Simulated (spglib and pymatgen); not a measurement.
Simulated powder pattern, Cu Kα, λ = 1.54184 Å (kinematic, ideal powder, no thermal factors, no anomalous dispersion; the 14 strongest lines at most, above 1 %, up to 2θ = 90°):

```tsv
2θ (°)	I/Imax (%)
14.83	16
21.87	7.7
34.47	10
36.64	100
41.80	18
43.28	14
45.38	28
45.57	12
52.25	9.3
53.31	14
55.26	12
63.54	8.5
72.39	12
72.94	11
```

Task: Pick the candidate that matches the pattern.
A) Sc(AlC)3, P6₃mc (No. 186), a = b = 3.3643 Å, c = 16.7856 Å, α = β = 90.00°, γ = 120.00°
B) Sc2CCl2, P-3m1 (No. 164), a = b = 3.4439 Å, c = 10.0712 Å, α = β = 90.00°, γ = 120.00°
C) Sc3CoC4, Immm (No. 71), a = 3.4370 Å, b = 4.3222 Å, c = 11.9438 Å, α = β = γ = 90.00°
D) ScCoC2, P4/nmm, origin choice 1 (No. 129), a = b = 3.3428 Å, c = 7.1815 Å, α = β = γ = 90.00°

Result: C, Sc3CoC4, Immm (No. 71), a = 3.4370 Å, b = 4.3222 Å, c = 11.9438 Å, α = β = γ = 90.00°

Other candidates: Sc2CCl2, DFT-relaxed, Materials Project mp-28479; ScCoC2, DFT-relaxed, Materials Project mp-615314; Sc(AlC)3, DFT-relaxed, Materials Project mp-568400.

The structure is the DFT-relaxed one (GGA, GGA+U or r2SCAN) of Materials Project entry mp-5075. By spglib and pymatgen, symprec 0.01 Å.
